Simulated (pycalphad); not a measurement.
An equivalent pycalphad script:

```python
from pycalphad import Database, equilibrium, calculate, variables as v
import numpy as np
db = Database('COST507.tdb')
comps = ['TA', 'AL', 'VA']
phases = ['AL3M_D022', 'AL3TA2_H', 'AL3TA2_L', 'BCC_A2', 'FCC_A1', 'LIQUID', 'SIGMA']
eq = equilibrium(db, comps, phases, {v.X('AL'): 0.124, v.T: np.arange(3050, 499, -75), v.P: 101325, v.N: 1}, output=['HM', 'SM'])
```

CALPHAD calculation (pycalphad, COST 507 light-alloy database (1999)), 1 atm. No gas phase is included, though pure Al would boil below 2777 °C. The data set is of 1999 and partly superseded. Amounts are mole fractions of atoms. Kinetics are ignored, which matters at the lower temperatures.

Results at three of the temperatures:

```
T = 2675.00 K, P = 101325 Pa, N = 1 mol of atoms
G = -211331 J/mol, H = 71906 J/mol, S = 105.88 J/(mol K)  (SER reference)
chemical potentials (J/mol): Ta -206811, Al -243262
phase             fraction      x(Ta)      x(Al)
BCC_A2              0.6443     0.9539     0.0461
LIQUID              0.3557     0.7350     0.2650
```

```
T = 2600.00 K, P = 101325 Pa, N = 1 mol of atoms
G = -203448 J/mol, H = 67824 J/mol, S = 104.34 J/(mol K)  (SER reference)
chemical potentials (J/mol): Ta -199222, Al -233303
phase             fraction      x(Ta)      x(Al)
BCC_A2              0.6990     0.9452     0.0548
LIQUID              0.3010     0.7154     0.2846
```

```
T = 1475.00 K, P = 101325 Pa, N = 1 mol of atoms
G = -98587 J/mol, H = 23195 J/mol, S = 82.56 J/(mol K)  (SER reference)
chemical potentials (J/mol): Ta -92854, Al -139087
phase             fraction      x(Ta)      x(Al)
BCC_A2              0.6304     0.9610     0.0390
SIGMA               0.3696     0.7311     0.2689
```

Changes of the phase set, refined by bisection:

| T (°C) | phases above | phases below |
|---|---|---|
| 1997.3 | bcc + liquid | bcc + SIGMA |

Database names, with the compositions (at.%) that they take in these runs: SIGMA: Ta 72 Al 27. BCC_A2 is bcc.
